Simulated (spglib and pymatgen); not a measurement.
Space group P4/mmm (No. 123); a = 2.6794 Å, b = 2.6794 Å, c = 5.1049 Å, α = 90.00°, β = 90.00°, γ = 90.00°

| atom | site | symmetry | x | y | z |
|---|---|---|---|---|---|
| Fe | 1a | 4/mmm | 0.0000 | 0.0000 | 0.0000 |
| Si | 2h | 4mm | 0.5000 | 0.5000 | 0.2714 |

Q: Which reflections appear in the electron diffraction pattern down [110]?

A: one of each Friedel pair, out to 0.98 1/Å (kinematic intensities, thin crystal, no double diffraction; above 0.5 % of the strongest):

```csv
hkl,g (1/Å),d (Å),I (%)
001,0.196,5.105,47
002,0.392,2.552,5.3
1 -1 0,0.528,1.895,100
1 -1 1,0.563,1.776,11
1 -1 -1,0.563,1.776,11
003,0.588,1.702,34
004,0.784,1.276,32
1 -1 3,0.790,1.266,17
1 -1 -3,0.790,1.266,17
1 -1 4,0.945,1.058,20
1 -1 -4,0.945,1.058,20
005,0.979,1.021,0.5
```

The structure is the DFT-relaxed one (GGA, GGA+U or r2SCAN) of Materials Project entry mp-20738. By spglib and pymatgen, symprec 0.01 Å.
